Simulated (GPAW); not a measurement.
## Screening of a field by 2H-VOSe monolayer

Wanted: the out-of-plane polarisability of 2H-VOSe monolayer.

Method: GPAW, PAW setups; layer in a repeated cell with vacuum, relaxation of atoms and in-plane cell, in the first sound run; inputs show where later runs differ, in GPAW 26.7.0.

## (1) The structure

The cell holds 3 atoms: 1 Se, 1 V and 1 O. Its edges and angles: a = 3.073 Å, b = 3.073 Å, c = 20.938 Å, α = 90.0°, β = 90.0°, γ = 120.0°. Vacuum lies along c.

## (2) Relaxation

Forces are removed first; all later runs use this geometry.

run.py reads:

```python
import json
import numpy as np
from ase import Atoms
from ase.filters import FrechetCellFilter
from ase.optimize import BFGS
from gpaw import GPAW, PW

slab = Atoms(
    ['Se', 'V', 'O'],
    positions=[
        [-0.00000, 1.77403, 9.00000],
        [0.00000, 0.00000, 10.89663],
        [-0.00000, 1.77403, 11.93781]],
    cell=[[3.07271, 0.0, 0.0], [-1.53636, 2.66105, 0.0], [0.0, 0.0, 20.9378]],
    pbc=[True, True, True],
    magmoms=[0.0, 1.0, 0.0])

slab.calc = GPAW(mode=PW(600), xc='PBE', kpts={'size': (12, 12, 1), 'gamma': True},
                 occupations={'name': 'fermi-dirac', 'width': 0.05}, nbands='160%',
                 convergence={'density': 1e-05}, maxiter=200,
                 symmetry={'tolerance': 1e-3}, txt='slab.txt')
result = {}
# The in-plane cell is free; stress needs a cell that repeats along all three vectors
path = []
opt = BFGS(FrechetCellFilter(slab, mask=[1, 1, 0, 0, 0, 1]), maxstep=0.2)
opt.attach(lambda: path.append((slab.get_potential_energy(), slab.positions.tolist(), slab.get_forces().tolist())))
result['relaxed'] = bool(opt.run(fmax=0.02, steps=45))
result['path'] = path
result['cell'] = slab.cell.tolist()
print('in-plane lattice', slab.cell.cellpar().round(4)[[0, 1, 5]])
energy = slab.get_potential_energy()
fermi = slab.calc.get_fermi_level()
v = slab.calc.get_electrostatic_potential().mean((0, 1)) - fermi
n = slab.calc.get_pseudo_density().mean((0, 1))
L = slab.cell[2, 2]
z = np.arange(len(v)) * L / len(v)
low, high = slab.positions[:, 2].min(), slab.positions[:, 2].max()
below, above = np.interp([low - 6.8, high + 6.8], z, v)
slopes = [np.interp(x, z, np.gradient(v, z)) for x in (low - 6.8, high + 6.8)]
eps = np.array([[slab.calc.get_eigenvalues(k, s) for k in range(len(slab.calc.get_ibz_k_points()))]
                for s in range(slab.calc.get_number_of_spins())]) - fermi
top, bottom = eps[eps < 0].max(), eps[eps > 0].min()
dipole = slab.get_dipole_moment()[2]
print(f'energy {energy:.4f} eV, Fermi level {fermi:.4f} eV, dipole {dipole:.5f} e A')
print(f'potential 6.8 A off the faces, from the Fermi level: lower {below:.4f} eV, upper {above:.4f} eV')
print(f'slope of the potential there: lower {slopes[0]:.5f}, upper {slopes[1]:.5f} eV/A')
print(f'nearest levels on the mesh: {top:.4f} and {bottom:.4f} eV')
print('magnetic moment', round(slab.get_magnetic_moment(), 3))
result.update(energy=energy, fermi=fermi, dipole=dipole, below=below, above=above, slopes=slopes, edges=[top, bottom],
              z=z.tolist(), v=v.tolist(), n=n.tolist(), positions=slab.positions.tolist(),
              forces=slab.get_forces(apply_constraint=False).tolist(), moments=slab.get_magnetic_moments().tolist())
json.dump(result, open('result.json', 'w'))
```

Launch:

```bash
OMP_NUM_THREADS=1 OPENBLAS_NUM_THREADS=1 python run.py
```

Output:

```text
Step          Energy          fmax
BFGS:    0      -20.806303        2.094717
BFGS:    1      -20.913804        1.607636
BFGS:    2      -21.037714        0.649396
BFGS:    3      -21.055126        0.280857
BFGS:    4      -21.057042        0.155105
BFGS:    5      -21.057945        0.024185
BFGS:    6      -21.058067        0.020879
BFGS:    7      -21.058904        0.008809
in-plane lattice [  3.0211   3.0211 120.    ]
energy -21.0510 eV, Fermi level -1.9147 eV, dipole -0.06832 e A
potential 6.8 A off the faces, from the Fermi level: lower 5.1143 eV, upper 5.4596 eV
slope of the potential there: lower -0.07473, upper -0.07458 eV/A
nearest levels on the mesh: -0.0088 and 0.0593 eV
magnetic moment 0.687
```

Wall time 14 min (1 thread of Arm Neoverse V1, shared host); peak memory 0.61 GiB.

Numbers from this step:

```
dipole along the normal                    : -0.06832 e·Å
levels nearest the Fermi level on the mesh : -0.008796, 0.05928 eV from the Fermi level
site moments                               : -0.03368, 0.5750, 0.03622 μB
sum of the site moments                    : 0.5776 μB
```

Table of electrostatic potential energy of an electron (without an applied field's), less the Fermi level, planar mean by z:

z (Å), electrostatic potential energy of an electron (without an applied field's), less the Fermi level, planar mean (eV) and a bar from the least value:
```
        0        5.3 #############################
        1        5.2 #############################
        2        5.1 #############################
        3        5.1 #############################
        4        5.0 #############################
        5        4.9 #############################
        6        4.8 #############################
        7        4.7 #############################
        8        2.4 ###########################
        9      -24.2 
       10       -4.0 ####################
       11      -16.7 #######
       12       -7.7 ################
       13        5.5 ##############################
       14        5.8 ##############################
       15        5.7 ##############################
       16        5.7 ##############################
       17        5.6 ##############################
       18        5.5 ##############################
       19        5.4 ##############################
       20        5.4 ##############################
```

The pseudo valence density, planar mean oscillates, so the rows of the table below give means over windows of 1 Å about each position, cut where the curve ends. Its maxima inside the range that stand out by 2 % of the span (Å: e/Å³): 8.7: 0.452, 9.6: 0.508, 11.0: 1.88, 11.7: 0.970. Its minima: 9.1: 0.237, 10.1: 0.368, 11.5: 0.917.

Pseudo valence density, planar mean against z; means over each step:

```csv
z (Å),"pseudo valence density, planar mean (e/Å³)"
5,1.9e-5
6,4.0e-4
7,0.00833
8,0.149
9,0.373
10,0.476
11,1.40
12,0.702
13,0.0516
14,0.00125
15,3.6e-5
```

Site moment by atom:

```csv
atom,site moment (μB)
Se1,-0.034
V2,0.575
O3,0.036
```

The relaxation lowered the energy of the cell by 0.252 eV (energies extrapolated to zero smearing; the optimiser's log prints free energies). The largest force left on a free atom is 0.0088 eV/Å.

## (3) The slab's potential

With the geometry fixed, the planar mean of the potential gives the vacuum level on each side.

This step: GPAW, PAW setups; slab in vacuum (GPAW 26.7.0).

The cell differs from the one that the last finished run ended in (c 20.938 → 20.714 Å).

run.py, as its differences from that of step 2:

```diff
@@ -3,4 +3,2 @@
 from ase import Atoms
-from ase.filters import FrechetCellFilter
-from ase.optimize import BFGS
 from gpaw import GPAW, PW
@@ -10,22 +8,15 @@
     positions=[
-        [-0.00000, 1.77403, 9.00000],
-        [0.00000, 0.00000, 10.89663],
-        [-0.00000, 1.77403, 11.93781]],
-    cell=[[3.07271, 0.0, 0.0], [-1.53636, 2.66105, 0.0], [0.0, 0.0, 20.9378]],
-    pbc=[True, True, True],
+        [-0.00000, 1.74423, 9.00000],
+        [0.00000, -0.00000, 10.79602],
+        [-0.00000, 1.74423, 11.71378]],
+    cell=[[3.0211, -0.0, 0.0], [-1.51056, 2.61636, 0.0], [0.0, 0.0, 20.7138]],
+    pbc=[True, True, False],
     magmoms=[0.0, 1.0, 0.0])
 
-slab.calc = GPAW(mode=PW(600), xc='PBE', kpts={'size': (12, 12, 1), 'gamma': True},
+slab.calc = GPAW(mode=PW(500), xc='PBE', kpts={'size': (12, 12, 1), 'gamma': True},
                  occupations={'name': 'fermi-dirac', 'width': 0.05}, nbands='160%',
                  convergence={'density': 1e-05}, maxiter=200,
+                 poissonsolver={'dipolelayer': 'xy'},
                  symmetry={'tolerance': 1e-3}, txt='slab.txt')
 result = {}
-# The in-plane cell is free; stress needs a cell that repeats along all three vectors
-path = []
-opt = BFGS(FrechetCellFilter(slab, mask=[1, 1, 0, 0, 0, 1]), maxstep=0.2)
-opt.attach(lambda: path.append((slab.get_potential_energy(), slab.positions.tolist(), slab.get_forces().tolist())))
-result['relaxed'] = bool(opt.run(fmax=0.02, steps=45))
-result['path'] = path
-result['cell'] = slab.cell.tolist()
-print('in-plane lattice', slab.cell.cellpar().round(4)[[0, 1, 5]])
 energy = slab.get_potential_energy()
```

Output:

```text
energy -20.7062 eV, Fermi level -1.8935 eV, dipole -0.05358 e A
potential 6.8 A off the faces, from the Fermi level: lower 4.6974 eV, upper 5.9199 eV
slope of the potential there: lower -0.00093, upper 0.00058 eV/A
nearest levels on the mesh: -0.0106 and 0.0588 eV
magnetic moment 0.683
```

It took 71 s on 1 thread; peak memory 0.27 GiB.

Numbers from this step:

| Item | Value |
| --- | --- |
| dipole along the normal | -0.05358 e·Å |
| levels nearest the Fermi level on the mesh | -0.01056, 0.05884 eV from the Fermi level |
| upper work function | 5.920 eV |
| lower work function | 4.697 eV |
| site moments | -0.03329, 0.5716, 0.03617 μB |
| sum of the site moments | 0.5745 μB |

Electrostatic potential energy of an electron (without an applied field's), less the Fermi level, planar mean against z:

```csv
z (Å),"electrostatic potential energy of an electron (without an applied field's), less the Fermi level, planar mean (eV)"
0.0,5.31
0.5,4.70
1.0,4.70
1.5,4.70
2.0,4.70
2.5,4.70
3.0,4.70
3.5,4.70
4.0,4.70
4.5,4.70
5.0,4.70
5.5,4.69
6.0,4.69
6.5,4.66
7.0,4.54
7.5,3.98
8.0,1.41
8.5,-8.91
9.0,-25.6
9.5,-9.87
10.0,-4.30
10.5,-13.2
11.0,-15.4
11.5,-11.7
12.0,-3.97
12.5,4.36
13.0,5.67
13.5,5.88
14.0,5.91
14.5,5.92
15.0,5.92
15.5,5.92
16.0,5.92
16.5,5.92
17.0,5.92
17.5,5.92
18.0,5.92
18.5,5.92
19.0,5.92
19.5,5.92
20.0,5.92
20.5,5.67
```

The pseudo valence density, planar mean oscillates, so the rows of the table below give means over windows of 1 Å about each position, cut where the curve ends. Its maxima inside the range that stand out by 2 % of the span (Å: e/Å³): 8.6: 0.451, 9.4: 0.511, 10.7: 1.88. Its minima: 9.0: 0.237, 10.0: 0.366.

The pseudo valence density, planar mean by z; means over each step:

```csv
z (Å),"pseudo valence density, planar mean (e/Å³)"
5,2.8e-5
6,5.7e-4
7,0.0120
8,0.188
9,0.383
10,0.539
11,1.39
12,0.618
13,0.0335
14,8.4e-4
15,2.6e-5
```

The potential is flat to 9.3e-4 eV/Å where it is read, so the vacuum is wide enough.

## (4) Field on

A uniform field along the normal polarises the slab; the atoms stay fixed, so this is the electronic response alone.

run.py, as its differences from that of step 3:

```diff
@@ -4,2 +4,3 @@
 from gpaw import GPAW, PW
+from gpaw.external import ConstantElectricField
 
@@ -19,2 +20,3 @@
                  poissonsolver={'dipolelayer': 'xy'},
+                 external=ConstantElectricField(-0.2, [0, 0, 1]),
                  symmetry={'tolerance': 1e-3}, txt='slab.txt')
```

Output:

```text
energy -20.7207 eV, Fermi level -1.8477 eV, dipole -0.09227 e A
potential 6.8 A off the faces, from the Fermi level: lower 4.1925 eV, upper 6.3055 eV
slope of the potential there: lower -0.00095, upper 0.00060 eV/A
nearest levels on the mesh: -0.0079 and 0.0577 eV
magnetic moment 0.687
```

The job ended after 4.4 min (1 thread; peak memory 0.49 GiB).

This step gave:

| Property | Result |
| --- | --- |
| dipole along the normal | -0.09227 e·Å |
| levels nearest the Fermi level on the mesh | -0.007891, 0.05770 eV from the Fermi level |
| site moments | -0.03367, 0.5754, 0.03604 μB |
| sum of the site moments | 0.5777 μB |
| potential below the slab, the applied field's own ramp left out | 4.192 eV from the Fermi level |
| potential above the slab, the applied field's own ramp left out | 6.305 eV from the Fermi level |

Electrostatic potential energy of an electron (without an applied field's), less the Fermi level, planar mean against z:

z (Å), electrostatic potential energy of an electron (without an applied field's), less the Fermi level, planar mean (eV) and a bar from the least value:
```
        0        5.2 #############################
        1        4.2 ############################
        2        4.2 ############################
        3        4.2 ############################
        4        4.2 ############################
        5        4.2 ############################
        6        4.2 ############################
        7        4.0 ############################
        8        1.0 #########################
        9      -25.9 
       10       -4.4 ####################
       11      -15.3 ##########
       12       -3.7 #####################
       13        6.0 ##############################
       14        6.3 ##############################
       15        6.3 ##############################
       16        6.3 ##############################
       17        6.3 ##############################
       18        6.3 ##############################
       19        6.3 ##############################
       20        6.3 ##############################
```

Force by atom:

```csv
atom,x (eV/Å),y (eV/Å),z (eV/Å),size
Se1,0.0000,0.0000,0.0048,0.0048
V2,-0.0001,0.0002,-0.0544,0.0544
O3,-0.0008,0.0003,0.0223,0.0223
```

The dipole is now -0.0923 e Å, against -0.054 in the run without a field.

## (5) In a field

run.py, as its differences from that of step 4:

```diff
@@ -20,3 +20,3 @@
                  poissonsolver={'dipolelayer': 'xy'},
-                 external=ConstantElectricField(-0.2, [0, 0, 1]),
+                 external=ConstantElectricField(-0.1, [0, 0, 1]),
                  symmetry={'tolerance': 1e-3}, txt='slab.txt')
```

Output:

```text
energy -20.7125 eV, Fermi level -1.8703 eV, dipole -0.07283 e A
potential 6.8 A off the faces, from the Fermi level: lower 4.4445 eV, upper 6.1125 eV
slope of the potential there: lower -0.00095, upper 0.00060 eV/A
nearest levels on the mesh: -0.0092 and 0.0583 eV
magnetic moment 0.685
```

It took 4.2 min on 1 thread; peak memory 0.49 GiB.

This step gave:

```yaml
dipole_along_the_normal: -0.07283 e·Å
levels_nearest_the_fermi_level_on_the_mesh: -0.009204, 0.05829 eV from the Fermi level
site_moments: -0.03348, 0.5735, 0.03610 μB
sum_of_the_site_moments: 0.5762 μB
potential_below_the_slab_the_applied_field_s_own_ramp_left_out: 4.444 eV from the Fermi level
potential_above_the_slab_the_applied_field_s_own_ramp_left_out: 6.112 eV from the Fermi level
```

The electrostatic potential energy of an electron (without an applied field's), less the Fermi level, planar mean by z:

```csv
z (Å),"electrostatic potential energy of an electron (without an applied field's), less the Fermi level, planar mean (eV)"
0.0,5.28
0.5,4.44
1.0,4.44
1.5,4.44
2.0,4.44
2.5,4.44
3.0,4.44
3.5,4.44
4.0,4.44
4.5,4.44
5.0,4.44
5.5,4.44
6.0,4.44
6.5,4.41
7.0,4.29
7.5,3.74
8.0,1.20
8.5,-9.09
9.0,-25.7
9.5,-9.96
10.0,-4.33
10.5,-13.2
11.0,-15.3
11.5,-11.6
12.0,-3.82
12.5,4.54
13.0,5.86
13.5,6.07
14.0,6.10
14.5,6.11
15.0,6.11
15.5,6.11
16.0,6.11
16.5,6.11
17.0,6.11
17.5,6.11
18.0,6.11
18.5,6.11
19.0,6.11
19.5,6.11
20.0,6.11
20.5,5.78
```

The dipole is now -0.0728 e Å, against -0.054 in the run without a field.

## (6) Field on

run.py, as its differences from that of step 5:

```diff
@@ -20,3 +20,3 @@
                  poissonsolver={'dipolelayer': 'xy'},
-                 external=ConstantElectricField(-0.1, [0, 0, 1]),
+                 external=ConstantElectricField(-0.05, [0, 0, 1]),
                  symmetry={'tolerance': 1e-3}, txt='slab.txt')
```

Output:

```text
energy -20.7091 eV, Fermi level -1.8819 eV, dipole -0.06310 e A
potential 6.8 A off the faces, from the Fermi level: lower 4.5709 eV, upper 6.0162 eV
slope of the potential there: lower -0.00095, upper 0.00060 eV/A
nearest levels on the mesh: -0.0099 and 0.0586 eV
magnetic moment 0.684
```

It took 4.2 min on 1 thread; peak memory 0.49 GiB.

The electrostatic potential energy of an electron (without an applied field's), less the Fermi level, planar mean by z:

```csv
z (Å),"electrostatic potential energy of an electron (without an applied field's), less the Fermi level, planar mean (eV)"
0,5.29
1,4.57
2,4.57
3,4.57
4,4.57
5,4.57
6,4.56
7,4.42
8,1.30
9,-25.7
10,-4.31
11,-15.3
12,-3.90
13,5.76
14,6.01
15,6.01
16,6.02
17,6.02
18,6.02
19,6.02
20,6.02
```

## (7) In a field

run.py, as its differences from that of step 6:

```diff
@@ -20,3 +20,3 @@
                  poissonsolver={'dipolelayer': 'xy'},
-                 external=ConstantElectricField(-0.05, [0, 0, 1]),
+                 external=ConstantElectricField(0.05, [0, 0, 1]),
                  symmetry={'tolerance': 1e-3}, txt='slab.txt')
```

Output:

```text
energy -20.7037 eV, Fermi level -1.9055 eV, dipole -0.04363 e A
potential 6.8 A off the faces, from the Fermi level: lower 4.8245 eV, upper 5.8241 eV
slope of the potential there: lower -0.00095, upper 0.00060 eV/A
nearest levels on the mesh: -0.0112 and 0.0591 eV
magnetic moment 0.682
```

Elapsed: 4.4 min, on 1 thread; peak memory 0.49 GiB.

Table of electrostatic potential energy of an electron (without an applied field's), less the Fermi level, planar mean by z:

```csv
z (Å),"electrostatic potential energy of an electron (without an applied field's), less the Fermi level, planar mean (eV)"
0.0,5.32
0.5,4.83
1.0,4.82
1.5,4.82
2.0,4.82
2.5,4.82
3.0,4.82
3.5,4.82
4.0,4.82
4.5,4.82
5.0,4.82
5.5,4.82
6.0,4.81
6.5,4.79
7.0,4.66
7.5,4.09
8.0,1.52
8.5,-8.82
9.0,-25.5
9.5,-9.83
10.0,-4.28
10.5,-13.2
11.0,-15.4
11.5,-11.8
12.0,-4.05
12.5,4.27
13.0,5.58
13.5,5.78
14.0,5.82
14.5,5.82
15.0,5.82
15.5,5.82
16.0,5.82
16.5,5.82
17.0,5.82
17.5,5.82
18.0,5.82
18.5,5.82
19.0,5.82
19.5,5.82
20.0,5.82
20.5,5.62
```

## (8) Field on

run.py, as its differences from that of step 7:

```diff
@@ -20,3 +20,3 @@
                  poissonsolver={'dipolelayer': 'xy'},
-                 external=ConstantElectricField(0.05, [0, 0, 1]),
+                 external=ConstantElectricField(0.1, [0, 0, 1]),
                  symmetry={'tolerance': 1e-3}, txt='slab.txt')
```

Output:

```text
energy -20.7018 eV, Fermi level -1.9176 eV, dipole -0.03389 e A
potential 6.8 A off the faces, from the Fermi level: lower 4.9518 eV, upper 5.7283 eV
slope of the potential there: lower -0.00095, upper 0.00060 eV/A
nearest levels on the mesh: -0.0118 and 0.0594 eV
magnetic moment 0.681
```

It took 4.4 min on 1 thread; peak memory 0.49 GiB.

The dipole is now -0.0339 e Å, against -0.054 in the run without a field.

## (9) Field on

run.py, as its differences from that of step 8:

```diff
@@ -20,3 +20,3 @@
                  poissonsolver={'dipolelayer': 'xy'},
-                 external=ConstantElectricField(0.1, [0, 0, 1]),
+                 external=ConstantElectricField(0.2, [0, 0, 1]),
                  symmetry={'tolerance': 1e-3}, txt='slab.txt')
```

Output:

```text
energy -20.6994 eV, Fermi level -1.9422 eV, dipole -0.01437 e A
potential 6.8 A off the faces, from the Fermi level: lower 5.2074 eV, upper 5.5371 eV
slope of the potential there: lower -0.00094, upper 0.00060 eV/A
nearest levels on the mesh: -0.0132 and 0.0599 eV
magnetic moment 0.679
```

The job ended after 4.6 min (1 thread; peak memory 0.49 GiB).

The dipole is now -0.0144 e Å, against -0.054 in the run without a field.

## (10) In a field

run.py, as its differences from that of step 9:

```diff
@@ -20,3 +20,3 @@
                  poissonsolver={'dipolelayer': 'xy'},
-                 external=ConstantElectricField(0.2, [0, 0, 1]),
+                 external=ConstantElectricField(0.3, [0, 0, 1]),
                  symmetry={'tolerance': 1e-3}, txt='slab.txt')
```

Output:

```text
energy -20.6989 eV, Fermi level -1.9675 eV, dipole 0.00518 e A
potential 6.8 A off the faces, from the Fermi level: lower 5.4642 eV, upper 5.3464 eV
slope of the potential there: lower -0.00094, upper 0.00060 eV/A
nearest levels on the mesh: -0.0145 and 0.0603 eV
magnetic moment 0.678
```

Run time: 4.7 min. Hardware: 1 thread; peak memory 0.49 GiB.

The dipole is now 0.00518 e Å, against -0.054 in the run without a field.

## (11) The series

The members are put on one axis.

This step: induced dipole against applied field (GPAW 26.7.0).

Dipole along the normal against field:

```csv
field (V/Å),dipole along the normal (e·Å)
-0.200,-0.0923
-0.100,-0.0728
-0.050,-0.0631
0.000,-0.0536
0.050,-0.0436
0.100,-0.0339
0.200,-0.0144
0.300,0.00518
```

## (12) What came out

| Quantity | Value |
| --- | --- |
| work function, upper and lower face | 5.920 and 4.697 eV |
| dipole along the normal | -0.0536 e Å |
| induced dipole per field | 0.195 e Å per V/Å |
| out-of-plane polarisability per area, α/(ε0 A) | 4.46 Å |

**Reading.** The field induces 0.195 e Å per V/Å, a polarisable thickness α/(ε0 A) of 4.46 Å beside 2.71 Å between the outermost nuclei. A perfect conductor would give the distance between its two image planes; a dielectric of thickness t gives t(1 - 1/ε). The two faces differ by 1.2 eV, the step that the slab's dipole makes (e p/(ε0 A) gives 1.2 eV), so the dipole layer is needed. The induced dipole is linear in the field over this range. The relaxation of atoms and cell ran in a fully periodic cell without the dipole layer, so the atoms of this polar layer felt a small spurious field. One magnetic start was tried; another order may lie lower. The layer's cell and atoms come from the relaxation; spin-orbit coupling and temperature are left out.

[Logs are printed without paths, hosts, clocks, repeated set-up lines and the standing remarks that a program may print on its own settings, such as how far it seeks lower states.]

[Hosts, paths, dates, database ids (printed as entryN), source tags and the programs' standing remarks are cut or masked in the printed files.]
